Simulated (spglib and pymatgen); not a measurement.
## Pr3(SiNi3)2 structure problem

```
CELL_PARAMETERS angstrom
     -4.47390     4.47390     4.47390
      4.47390    -4.47390     4.47390
      4.47390     4.47390    -4.47390
ATOMIC_POSITIONS crystal
  Pr 0.71659 0.71659 0.00000
  Pr 0.28341 0.28341 0.00000
  Pr 0.00000 0.71659 0.71659
  Pr 0.00000 0.28341 0.28341
  Pr 0.71659 0.00000 0.71659
  Pr 0.28341 0.00000 0.28341
  Si 0.00000 0.00000 0.50000
  Si 0.00000 0.50000 0.00000
  Si 0.50000 0.50000 0.50000
  Si 0.50000 0.00000 0.00000
  Ni 0.33071 0.33071 0.66142
  Ni 0.66929 0.66929 0.33858
  Ni 0.33071 0.66929 0.00000
  Ni 0.66929 0.33071 0.00000
  Ni 0.66142 0.33071 0.33071
  Ni 0.33858 0.66929 0.66929
  Ni 0.00000 0.33071 0.66929
  Ni 0.00000 0.66929 0.33071
  Ni 0.33071 0.66142 0.33071
  Ni 0.66929 0.33858 0.66929
  Ni 0.66929 0.00000 0.33071
  Ni 0.33071 0.00000 0.66929
```

Give it as an XYZ file.


```xyz
22
Lattice="-4.4739 4.4739 4.4739 4.4739 -4.4739 4.4739 4.4739 4.4739 -4.4739" Properties=species:S:1:pos:R:3 pbc="T T T"
Pr     0.0000     0.0000     6.4119
Pr     0.0000     0.0000     2.5359
Pr     6.4119     0.0000     0.0000
Pr     2.5359     0.0000     0.0000
Pr     0.0000     6.4119     0.0000
Pr     0.0000     2.5359     0.0000
Si     2.2370     2.2370    -2.2370
Si     2.2370    -2.2370     2.2370
Si     2.2370     2.2370     2.2370
Si    -2.2370     2.2370     2.2370
Ni     2.9591     2.9591     0.0000
Ni     1.5148     1.5148     4.4739
Ni     1.5148    -1.5148     4.4739
Ni    -1.5148     1.5148     4.4739
Ni     0.0000     2.9591     2.9591
Ni     4.4739     1.5148     1.5148
Ni     4.4739     1.5148    -1.5148
Ni     4.4739    -1.5148     1.5148
Ni     2.9591     0.0000     2.9591
Ni     1.5148     4.4739     1.5148
Ni    -1.5148     4.4739     1.5148
Ni     1.5148     4.4739    -1.5148
```

Structure: Materials Project mp-1191765, relaxed with DFT. Worked out with spglib and pymatgen to 0.01 Å.
